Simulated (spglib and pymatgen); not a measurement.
```yaml
crystal:
  lattice:
    - [4.04578, 0.00000, 0.00000]
    - [0.00000, 4.04578, 0.00000]
    - [0.00000, 0.00000, 6.44184]
  atoms:
    - { symbol: Tb, position: [0.00000, 0.50000, 0.31223] }
    - { symbol: Tb, position: [0.50000, 0.00000, 0.68777] }
    - { symbol: Fe, position: [0.00000, 0.00000, 0.00000] }
    - { symbol: Fe, position: [0.50000, 0.50000, 0.00000] }
    - { symbol: Si, position: [0.00000, 0.50000, 0.82332] }
    - { symbol: Si, position: [0.50000, 0.00000, 0.17668] }
```

Problem. Compute the reciprocal basis b1, b2, b3 (a_i·b_j = 2π δ_ij).

Solution. rows in 1/Å:
```
1.5530  0.0000  0.0000
0.0000  1.5530  0.0000
0.0000  0.0000  0.9754
```

Zone volume 2.352 Å⁻³.

Problem. How many irreducible k-points remain of a Γ-centred 8×8×6 mesh, with time reversal?

Solution. 60 of 384.

Coordinates from mp-21363 of the Materials Project (computed, not measured). Analysis: spglib and pymatgen, 0.01 Å.
